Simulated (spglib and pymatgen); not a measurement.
```cif
data_Sb6Tm10
_chemical_formula_sum 'Tm10 Sb6'
_space_group_name_H-M_alt 'P63/mcm'
_space_group_IT_number 193
_space_group_name_Hall '-P 6c 2'
_cell_length_a 8.82119
_cell_length_b 8.82119
_cell_length_c 6.20641
_cell_angle_alpha 90.000
_cell_angle_beta 90.000
_cell_angle_gamma 120.000
loop_
_atom_site_label
_atom_site_type_symbol
_atom_site_symmetry_multiplicity
_atom_site_Wyckoff_symbol
_atom_site_fract_x
_atom_site_fract_y
_atom_site_fract_z
_atom_site_occupancy
Tm1 Tm 4 d 0.33333 0.66667 0.00000 1
Tm2 Tm 6 g 0.24689 0.24689 0.25000 1
Sb1 Sb 6 g 0.61179 0.61179 0.25000 1
```

How many optical modes are there at Γ, of which symmetry, and which show in IR and Raman spectra?

Point group 6/mmm, 16 atoms in the primitive cell, 48 modes. Γ = 2A1g + 3A2g + B1g + 2B2g + 3E1g + 5E2g + 3A2u + 3B1u + 2B2u + 5E1u + 3E2u. Acoustic: A2u + E1u. IR active: 2A2u + 4E1u. Raman active: 2A1g + 3E1g + 5E2g. Silent: 3A2g + B1g + 2B2g + 3B1u + 2B2u + 3E2u. (Labels as in phonopy's character tables, standard setting.)

Which tensor components does the point group allow?


- Point group: 6/mmm
- Centre of inversion: yes
- Chiral (Sohncke) group: no
- Spontaneous polarisation: forbidden
- Dielectric tensor: 2 independent; non-zero ε11, ε22, ε33
- Piezoelectric tensor: all zero
- Elastic tensor: 5 independent; non-zero C11, C12, C13, C22, C23, C33, C44, C55, C66

(Cartesian frame: a along x, b in the xy plane; Voigt indices.)

Coordinates from mp-972463 of the Materials Project (computed, not measured). By spglib and pymatgen, symprec 0.01 Å.
